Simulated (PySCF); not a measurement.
Gas-phase reaction: 2 AlF2 + 6 HF → Al2H6 + 5 F2

Computed with PySCF and rigid-rotor harmonic-oscillator thermochemistry at 1 bar. † marks an energy on the PBE0/def2-TZVP geometry and frequencies; other levels use their own. CCSD(T) freezes the core. 6-31G* has spherical d functions here. Open shells (unrestricted): AlF2 (multiplicity 2); the rest are closed-shell singlets. B3LYP is the form with VWN-RPA correlation. Al2H6: computed as isolated molecules; such fragments, hydroxides, amides, oligomers or adducts are transient or little studied in the gas. CCSD(T) isn't extrapolated to the basis-set limit.

```tsv
level	ΔH°(298 K), kJ
B3LYP/6-31G*	2567
B3LYP/def2-TZVP†	[?]
CCSD(T)/def2-SVP†	2813
CCSD(T)/def2-TZVPP†	2978
HF/def2-TZVP†	3244
PBE0/def2-QZVP†	[?]
PBE0/def2-TZVP	2917
ωB97M-V/def2-TZVP†	[?]
ωB97X-V/def2-TZVP†	[?]
```

Some entries are withheld; supply them.


- B3LYP/def2-TZVP†, ΔH°(298 K), kJ: 2909
- PBE0/def2-QZVP†, ΔH°(298 K), kJ: 2986
- ωB97M-V/def2-TZVP†, ΔH°(298 K), kJ: 2900
- ωB97X-V/def2-TZVP†, ΔH°(298 K), kJ: 2862
